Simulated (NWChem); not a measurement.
# CH$_{5}$CuOS; SMILES C[S][Cu]<-[OH2]

```xyz
9

Cu     0.1348    -0.5716    -0.0124
S      0.6405     1.4948    -0.0158
C     -0.9908     2.3171     0.0046
H     -1.5955     2.0763    -0.8828
H     -0.8155     3.4040     0.0044
H     -1.5747     2.0733     0.9051
O     -0.2018    -2.5167    -0.0118
H      0.1586    -2.9934     0.7466
H      0.1120    -2.9858    -0.7952
```
Atoms are numbered in this order, from 1.

Results from NWChem. Pople sets run with spherical d functions. Geometry: optimised at PBE0/def2-SVP. No frequency run checked for a minimum. GIAO values for the isolated, static molecule; σ is the absolute isotropic shielding, δ = σ(reference) − σ with the isolated reference molecule computed at the same levels (13C: tetramethylsilane, 1H: tetramethylsilane, 17O: water).

```
level                σ Cu1 (ppm)  σ S2 (ppm)  δ C3 (ppm)  δ H4 (rotor mean) (ppm)  δ O7 (ppm)  δ H8 (ppm)  δ H9 (ppm)
-------------------  -----------  ----------  ----------  -----------------------  ----------  ----------  ----------
B3LYP/6-31G*              -421.9       763.3         9.6                     1.40       -21.1        1.63        1.63
Hartree-Fock/6-31G*            ?           ?           ?                     1.42           ?           ?           ?
BHandHLYP/pcSseg-1        1210.5       784.6        12.0                     1.71       -18.0        2.41        2.41
```

Task: Fill in the missing entries.

Result: 
- Hartree-Fock/6-31G*, σ Cu1 (ppm): 993.3
- Hartree-Fock/6-31G*, σ S2 (ppm): 845.1
- Hartree-Fock/6-31G*, δ C3 (ppm): 8.2
- Hartree-Fock/6-31G*, δ O7 (ppm): -33.4
- Hartree-Fock/6-31G*, δ H8 (ppm): 2.51
- Hartree-Fock/6-31G*, δ H9 (ppm): 2.51
